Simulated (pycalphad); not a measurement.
Effect of Al content in Sn-Al

Source of the numbers: pycalphad with the COST 507 light-alloy database (1999); pressure 1 atm. These are 1990s assessments: newer ones move some temperatures and phases. Amounts are mole fractions of atoms.

```csv
alloy,liquidus (°C),first solid,solidus (°C),phases at 47 °C
Sn-0.81Al (at.%),231,bct (Sn),230,"bct (Sn) 0.99, fcc 0.01"
Sn-2.43Al (at.%),246,fcc,229,"bct (Sn) 0.98, fcc 0.02"
Sn-3.24Al (at.%),271,fcc,229,"bct (Sn) 0.97, fcc 0.03"
Sn-6.48Al (at.%),336,fcc,229,"bct (Sn) 0.94, fcc 0.06"
```
